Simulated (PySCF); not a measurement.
Gas-phase reaction: SnH₄ + 2 Cl ⇌ SnCl₂ + 4 H

Computed with PySCF and rigid-rotor harmonic-oscillator thermochemistry at 1 bar. † marks an energy on the PBE0/def2-TZVP geometry and frequencies; other levels use their own. MP2 and CCSD(T) freeze the core. Open shells (unrestricted): Cl (multiplicity 2, electronic degeneracy 6), H (multiplicity 2); the rest are closed-shell singlets. Spin-orbit splitting is ignored; it lowers the true energy and changes the entropy of Cl. B3LYP is the form with VWN-RPA correlation. Sn: scalar-relativistic def2 core potential, no spin-orbit coupling. MP2 isn't extrapolated to the basis-set limit; its ΔH°(298 K) is 234.8 kJ in def2-SVP and 198.9 kJ in def2-TZVPP. CCSD(T) isn't extrapolated to the basis-set limit; its ΔH°(298 K) is 303.8 kJ in def2-SVP and 294.9 kJ in def2-TZVPP. The harmonic model lacks anharmonicity and excited electronic states, which grow with temperature; levels with a mode under 35 cm⁻¹ are left out. Soft modes under 120 cm⁻¹ make the harmonic entropy rough for SnCl₂.

```json
[
 {"level": "B3LYP/def2-TZVP†", "ΔE electronic, kJ": "320", "ΔH°(298 K), kJ": "272", "ΔS°(298 K), J/K": "200", "ΔG°(1400 K), kJ": "-40"},
 {"level": "CCSD(T)/def2-SVP†", "ΔE electronic, kJ": "352", "ΔH°(298 K), kJ": "304", "ΔS°(298 K), J/K": "200", "ΔG°(1400 K), kJ": "-7"},
 {"level": "MP2/def2-TZVPP†", "ΔE electronic, kJ": "248", "ΔH°(298 K), kJ": "199", "ΔS°(298 K), J/K": "200", "ΔG°(1400 K), kJ": "-112"},
 {"level": "PBE/def2-SVP", "ΔE electronic, kJ": "246", "ΔH°(298 K), kJ": "200", "ΔS°(298 K), J/K": "200", "ΔG°(1400 K), kJ": "-111"},
 {"level": "PBE0/def2-SVP†", "ΔE electronic, kJ": "284", "ΔH°(298 K), kJ": "236", "ΔS°(298 K), J/K": "200", "ΔG°(1400 K), kJ": "-75"},
 {"level": "PBE0/def2-TZVP", "ΔE electronic, kJ": "278", "ΔH°(298 K), kJ": "230", "ΔS°(298 K), J/K": "200", "ΔG°(1400 K), kJ": "-81"},
 {"level": "r2SCAN/def2-TZVP†", "ΔE electronic, kJ": "285", "ΔH°(298 K), kJ": "237", "ΔS°(298 K), J/K": "200", "ΔG°(1400 K), kJ": "-74"},
 {"level": "LDA/def2-TZVP†", "ΔE electronic, kJ": "289", "ΔH°(298 K), kJ": "240", "ΔS°(298 K), J/K": "200", "ΔG°(1400 K), kJ": "-71"},
 {"level": "ωB97M-V/def2-TZVP†", "ΔE electronic, kJ": "306", "ΔH°(298 K), kJ": "257", "ΔS°(298 K), J/K": "200", "ΔG°(1400 K), kJ": "-54"},
 {"level": "ωB97X-V/def2-TZVP†", "ΔE electronic, kJ": "316", "ΔH°(298 K), kJ": "267", "ΔS°(298 K), J/K": "200", "ΔG°(1400 K), kJ": "-44"}
]
```
ΔH° is lowest at MP2/def2-TZVPP† and highest at CCSD(T)/def2-SVP†. No reference value is set beside these.
